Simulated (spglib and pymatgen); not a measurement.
ErAgS2 structure problem

This cell was written in a non-standard basis with a shifted origin.

```
CELL_PARAMETERS angstrom
      2.69285     2.69285    -5.91923
     -5.38570     5.38570     0.00000
     -2.69285     2.69285     5.91923
ATOMIC_POSITIONS crystal
  Ag 0.31175 0.18504 0.59510
  Ag 0.81175 0.43504 0.59510
  Er 0.81175 0.93504 0.59510
  Er 0.31175 0.68504 0.59510
  S  0.81175 0.70657 0.05204
  S  0.31175 0.45657 0.05204
  S  0.31175 0.91351 0.13816
  S  0.81175 0.16351 0.13816
```

Problem. Find the space group, the conventional cell and the occupied Wyckoff positions.

Solution. Tetragonal, point group 4/mmm, Pearson symbol tI16; the primitive cell holds 8 atoms. Sites, in one of the equivalent choices of origin:

Space group I4₁/amd, origin choice 1 (No. 141); a = 5.386 Å, b = 5.386 Å, c = 11.838 Å, α = 90.00°, β = 90.00°, γ = 90.00°

```csv
atom,site,symmetry,x,y,z
Er,4b,-4m2,0.0000,0.0000,0.5000
Ag,4a,-4m2,0.0000,0.0000,0.0000
S,8e,2mm.,0.0000,0.0000,0.2715
```

Coordinates from mp-36029 of the Materials Project (computed, not measured). (spglib and pymatgen; tolerance 0.01 Å.)
